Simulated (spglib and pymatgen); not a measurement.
# Gd$_{3}$NbO$_{7}$ in C222₁

```cif
data_Gd12Nb4O28
_chemical_formula_sum 'Gd12 Nb4 O28'
_space_group_name_H-M_alt 'C2221'
_space_group_IT_number 20
_space_group_name_Hall 'C 2c 2'
_cell_length_a 7.60558
_cell_length_b 10.64691
_cell_length_c 7.55340
_cell_angle_alpha 90.000
_cell_angle_beta 90.000
_cell_angle_gamma 90.000
loop_
_space_group_symop_operation_xyz
  'x, y, z'
  '-x, -y, z+1/2'
  'x, -y, -z'
  '-x, y, -z+1/2'
  'x+1/2, y+1/2, z'
  '-x+1/2, -y+1/2, z+1/2'
  'x+1/2, -y+1/2, -z'
  '-x+1/2, y+1/2, -z+1/2'
loop_
_atom_site_label
_atom_site_type_symbol
_atom_site_symmetry_multiplicity
_atom_site_Wyckoff_symbol
_atom_site_fract_x
_atom_site_fract_y
_atom_site_fract_z
_atom_site_occupancy
Gd1 Gd 8 c 0.26740 0.26830 0.24070 1
Gd2 Gd 4 a 0.46750 0.00000 0.00000 1
Nb1 Nb 4 a 0.99800 0.00000 0.00000 1
O1 O 4 b 0.00000 0.06780 0.75000 1
O2 O 4 b 0.00000 0.63850 0.25000 1
O3 O 8 c 0.17900 0.12740 0.45550 1
O4 O 4 b 0.00000 0.37120 0.25000 1
O5 O 8 c 0.20570 0.12280 0.02280 1
```

Q: Decompose the zone-centre vibrations into irreducible representations and say which are IR or Raman active.

A: Point group 222, 22 atoms in the primitive cell, 66 modes. Γ = 14A + 19B1 + 16B2 + 17B3. Acoustic: B1 + B2 + B3. IR active: 18B1 + 15B2 + 16B3. Raman active: 14A + 18B1 + 15B2 + 16B3. Silent: none. (Labels as in phonopy's character tables, standard setting.)

Structure: Materials Project mp-780255, relaxed with DFT. (spglib and pymatgen; tolerance 0.01 Å.)
